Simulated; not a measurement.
Step by step: energy of one form of C over another

We look at the energy of one form of C over another. The value is E(A) − E(B), in meV per atom.

A: C (Ia-3), 8 atoms in the cell; this is a structure built by hand that this text hasn't matched to a measured one.
```yaml
crystal:
  lattice:
    - [-2.22741, 2.22741, 2.22741]
    - [2.22741, -2.22741, 2.22741]
    - [2.22741, 2.22741, -2.22741]
  atoms:
    - { symbol: C, position: [0.50000, 0.00000, 0.18814] }
    - { symbol: C, position: [0.68814, 0.68814, 0.68814] }
    - { symbol: C, position: [0.31186, 0.31186, 0.31186] }
    - { symbol: C, position: [0.00000, 0.81186, 0.50000] }
    - { symbol: C, position: [0.00000, 0.18814, 0.50000] }
    - { symbol: C, position: [0.50000, 0.00000, 0.81186] }
    - { symbol: C, position: [0.18814, 0.50000, 0.00000] }
    - { symbol: C, position: [0.81186, 0.50000, 0.00000] }
```

B: C (graphite, P6₃/mmc), 4 atoms in the cell. Conventional cell: a = 2.465 Å, b = 2.465 Å, c = 6.741 Å, α = 90.00°, β = 90.00°, γ = 120.00°.

Method: PAW, neutral cells at 0 K with nuclei at rest, on structures from PBE+D3(BJ). The program runs with its PAW set soft_1. Other levels take these structures. The lattices are those relaxed with PBE+D3(BJ), so at other levels the solids can be strained, which adds to the spread. A dispersion term (D3(BJ), or D4 for r2SCAN) was computed beside these levels and is taken off wherever the name lacks it. No phonons were computed, so the higher form may be unstable once its symmetry is let go.

Total energies of the cells in eV, at zero smearing width. They compare only within one column; the weights balance every element.

```tsv
cell	atoms	weight	r2SCAN	LDA
A: C (Ia-3)	8	+1	-2006.59144	-1938.42930
B: C (graphite)	4	−2	-1006.65673	-971.92984
```

r2SCAN: (-2006.59144) − 2 × (-1006.65673) = 6.722 eV; dividing by 8 atoms gives 840 meV/atom.

LDA: (-1938.42930) − 2 × (-971.92984) = 5.430 eV; dividing by 8 atoms gives 679 meV/atom.

What follows from the r2SCAN value: Against the thermal energy at 300 K, k_BT = 25.9 meV, the difference of 840.3 meV per atom is 32 k_BT. To turn the order at 1000 K, where k_BT = 86.2 meV, the higher one would need 9.7 k_B per atom more entropy.
